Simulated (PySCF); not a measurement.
CCl$_{2}$F$_{2}$, triplet, at the geometry of the source list (a higher spin typed on purpose: for a closed-shell molecule this is an excited state). Base run: HF/cc-pVDZ (PySCF).

Here is a job for PySCF.
```python
from pyscf import gto, scf, solvent

mol = gto.M(
    atom='''
F    -0.062600   -0.936700   -1.012300
C    -0.010500   -0.083200    0.004700
F    -0.114600   -0.798900    1.121200
Cl   -1.361600    1.054400   -0.104600
Cl    1.549300    0.764400   -0.008900
''',
    basis='cc-pvdz',
    charge=0,
    spin=2,
    verbose=4,
)

mf = scf.UHF(mol)
mf.kernel()
mf.analyze()
```

The base run was repeated with changes; each row names its change, and settings that it needs were set with it.

```json
[
 {"change": "base", "ΔE vs base (kJ/mol)": "0.00", "dipole (D)": "0.53"},
 {"change": "model = COSMO; solvent = chloroform", "ΔE vs base (kJ/mol)": "-3.58", "dipole (D)": "0.59"},
 {"change": "model = IEF-PCM; solvent = chloroform", "ΔE vs base (kJ/mol)": "-3.48", "dipole (D)": "0.60"},
 {"change": "model = IEF-PCM; solvent = water", "ΔE vs base (kJ/mol)": "-4.98", "dipole (D)": "0.62"},
 {"change": "model = IEF-PCM; solvent = chloroform; vdw_scale = 1.4", "ΔE vs base (kJ/mol)": "-1.37", "dipole (D)": "0.58"},
 {"change": "model = IEF-PCM; solvent = n-hexane", "ΔE vs base (kJ/mol)": "-1.74", "dipole (D)": "0.56"},
 {"change": "model = IEF-PCM; solvent = toluene", "ΔE vs base (kJ/mol)": "-2.27", "dipole (D)": "0.57"},
 {"change": "model = SS(V)PE; solvent = chloroform", "ΔE vs base (kJ/mol)": "-3.45", "dipole (D)": "0.60"},
 {"change": "model = IEF-PCM; solvent = chloroform; r_probe = 0.5", "ΔE vs base (kJ/mol)": "-0.93", "dipole (D)": "0.57"},
 {"change": "model = IEF-PCM; solvent = chloroform; vdw_scale = 1.0", "ΔE vs base (kJ/mol)": "-12.86", "dipole (D)": "0.63"},
 {"change": "model = IEF-PCM; solvent = chloroform; lebedev_order = 11", "ΔE vs base (kJ/mol)": "-3.49", "dipole (D)": "0.60"},
 {"change": "model = IEF-PCM; solvent = 2-propanol", "ΔE vs base (kJ/mol)": "-4.65", "dipole (D)": "0.61"}
]
```

The base is the gas phase, so ΔE is the electrostatic part of solvation at a fixed geometry, without cavity and dispersion terms.

Open shells are given as the SCF converged; they aren't shown to be the lowest states, and a large step between rows can be another state.
